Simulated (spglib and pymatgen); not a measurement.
Space group Pnma (No. 62); a = 9.7823 Å, b = 3.2941 Å, c = 11.5772 Å, α = β = γ = 90.00°

```
atom  site  symmetry       x       y       z
----  ----  --------  ------  ------  ------
Ca      4c       .m.  0.2460  0.2500  0.6487
Lu      4c       .m.  0.0792  0.2500  0.3901
Lu      4c       .m.  0.0746  0.2500  0.8861
O       4c       .m.  0.2897  0.2500  0.3205
O       4c       .m.  0.3719  0.2500  0.0229
O       4c       .m.  0.0174  0.7500  0.2842
O       4c       .m.  0.0788  0.2500  0.0779
```

**Question.** Decompose the zone-centre vibrations into irreducible representations and say which are IR or Raman active.

**Answer.** Point group mmm, 28 atoms in the primitive cell, 84 modes. Γ = 14Ag + 7B1g + 14B2g + 7B3g + 7Au + 14B1u + 7B2u + 14B3u. Acoustic: B1u + B2u + B3u. IR active: 13B1u + 6B2u + 13B3u. Raman active: 14Ag + 7B1g + 14B2g + 7B3g. Silent: 7Au. (Labels as in phonopy's character tables, standard setting.)

**Question.** State what symmetry allows for the dielectric, piezoelectric and elastic tensors.

**Answer.** Point group: mmm
Centre of inversion: yes
Chiral (Sohncke) group: no
Spontaneous polarisation: forbidden
Dielectric tensor: 3 independent; non-zero ε11, ε22, ε33
Piezoelectric tensor: all zero
Elastic tensor: 9 independent; non-zero C11, C12, C13, C22, C23, C33, C44, C55, C66

(Cartesian frame: a along x, b in the xy plane; Voigt indices.)

Structure: Materials Project mp-504539, relaxed with DFT. (spglib and pymatgen; tolerance 0.01 Å.)
